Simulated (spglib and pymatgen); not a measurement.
Space group Cmcm (No. 63); a = 4.0705 Å, b = 14.1704 Å, c = 8.7045 Å, α = β = γ = 90.00°

```tsv
atom	site	symmetry	x	y	z
Ag	4a	2/m..	0.0000	0.0000	0.0000
Bi	4c	m2m	0.0000	0.7090	0.2500
S	4c	m2m	0.0000	0.0827	0.2500
Cl	8f	m..	0.0000	0.3407	0.0624
```

Task: Which lines does a powder of this crystal give with neutron radiation (λ = 1.5401 Å)?

Result: Simulated powder pattern, neutron, λ = 1.5401 Å (kinematic, ideal powder, no thermal factors, coherent scattering alone; the 30 strongest lines at most, above 1 %, up to 2θ = 90°):

| 2θ (°) | d (Å) | I/Imax (%) | hkl |
|---|---|---|---|
| 12.48 | 7.085 | 18 | (020) |
| 28.92 | 3.084 | 100 | (130) |
| 30.73 | 2.907 | 19 | (131) |
| 33.33 | 2.685 | 41 | (023) |
| 35.64 | 2.516 | 25 | (132) |
| 38.06 | 2.362 | 14 | (060) |
| 38.59 | 2.331 | 58 | (113) |
| 40.13 | 2.245 | 19 | (043) |
| 43.55 | 2.076 | 24 | (062) |
| 44.10 | 2.051 | 15 | (152) |
| 44.46 | 2.035 | 32 | (200) |
| 50.22 | 1.815 | 20 | (153) |
| 51.33 | 1.778 | 11 | (134) |
| 52.67 | 1.736 | 11 | (081) |
| 56.69 | 1.622 | 33 | (223) |
| 59.93 | 1.542 | 13 | (260) |
| 60.12 | 1.537 | 13 | (173) |
| 61.42 | 1.508 | 19 | (243) |
| 63.99 | 1.453 | 26 | (262) |
| 67.08 | 1.394 | 16 | (155) |
| 67.21 | 1.391 | 30 | (192) |
| 71.33 | 1.321 | 14 | (281) |
| 72.38 | 1.304 | 21 | (330) |
| 76.66 | 1.242 | 16 | (085) |
| 77.45 | 1.231 | 17 | (156) |
| 77.93 | 1.224 | 19 | (313) |
| 78.57 | 1.216 | 12 | (1 11 1) |
| 82.73 | 1.165 | 12 | (226) |
| 85.01 | 1.140 | 10 | (0 12 2) |
| 86.14 | 1.128 | 9.6 | (353) |

The structure is the DFT-relaxed one (GGA, GGA+U or r2SCAN) of Materials Project entry mp-556094. Worked out with spglib and pymatgen to 0.01 Å.
